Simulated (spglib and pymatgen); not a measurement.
The cell below is in an arbitrary setting: basis, origin, orientation and order of atoms are not standard.

```
NbIr3
1.0
    5.56532     0.00000     0.00000
    2.78266    -4.81971     0.00000
    5.56532     0.00000    -4.46542
Ir Nb
6 2
Direct
  0.96971   0.98022   0.84198
  0.96971   0.48929   0.84198
  0.79700   0.81657   0.34198
  0.46064   0.48929   0.84198
  0.30607   0.81657   0.34198
  0.79700   0.32564   0.34198
  0.30002   0.31960   0.34198
  0.46669   0.98626   0.84198
```

Q: What is the symmetry of this crystal? Give space group, standard cell and sites.

A: Hexagonal, point group 6/mmm, Pearson symbol hP8; the primitive cell holds 8 atoms. Sites, in one of the equivalent choices of origin:

Space group P6₃/mmc (No. 194); a = b = 5.5653 Å, c = 4.4654 Å, α = β = 90.00°, γ = 120.00°

```csv
atom,site,symmetry,x,y,z
Nb,2d,-6m2,0.6667,0.3333,0.2500
Ir,6h,mm2,0.1636,0.3273,0.2500
```

Coordinates from mp-1186231 of the Materials Project (computed, not measured). (spglib and pymatgen; tolerance 0.01 Å.)
